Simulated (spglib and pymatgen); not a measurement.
Total pair distribution g(r) of the ideal crystal, all pairs weighted alike, broadened by a Gaussian of σ = 0.08 Å:

(r (Å), g(r)): (1.6, 0.00); (1.7, 0.06); (1.8, 0.85); (1.9, 3.35); (2.0, 3.43); (2.1, 0.91); (2.2, 0.06); (2.3, 0.00); (2.4, 0.06); (2.5, 0.33); (2.6, 0.83); (2.7, 2.13); (2.8, 2.60); (2.9, 1.48); (3.0, 0.79); (3.1, 0.26); (3.2, 0.20); (3.3, 0.57); (3.4, 1.11); (3.5, 2.25); (3.6, 1.75); (3.7, 0.44); (3.8, 0.24); (3.9, 0.59); (4.0, 1.23); (4.1, 1.26); (4.2, 0.39); (4.3, 0.20); (4.4, 0.72); (4.5, 1.97); (4.6, 2.46); (4.7, 0.96); (4.8, 0.44); (4.9, 1.36); (5.0, 1.63); (5.1, 0.59); (5.2, 0.10); (5.3, 0.53); (5.4, 1.71); (5.5, 1.68); (5.6, 0.67); (5.7, 1.21); (5.8, 1.85); (5.9, 0.94); (6.0, 0.29)

To which candidate does the pair distribution belong?
(A) CaCrO3, Pnma (No. 62), a = 5.4723 Å, b = 7.5488 Å, c = 5.3334 Å, α = β = γ = 90.00°
(B) Ca3WO6, P2₁/c (No. 14), a = 5.6033 Å, b = 5.8734 Å, c = 9.8354 Å, α = γ = 90.00°, β = 124.25°
(C) Cr2WO6, P4₂/mnm (No. 136), a = b = 4.5924 Å, c = 8.8581 Å, α = β = γ = 90.00°
(D) LaCrO3, Pnma (No. 62), a = 5.5057 Å, b = 7.7860 Å, c = 5.5198 Å, α = β = γ = 90.00°

C, Cr2WO6, P4₂/mnm (No. 136), a = b = 4.5924 Å, c = 8.8581 Å, α = β = γ = 90.00°

Other candidates: CaCrO3, DFT-relaxed, Materials Project mp-20772; Ca3WO6, DFT-relaxed, Materials Project mp-779906; LaCrO3, DFT-relaxed, Materials Project mp-19281.

Coordinates from mp-19894 of the Materials Project (computed, not measured). Worked out with spglib and pymatgen to 0.01 Å.
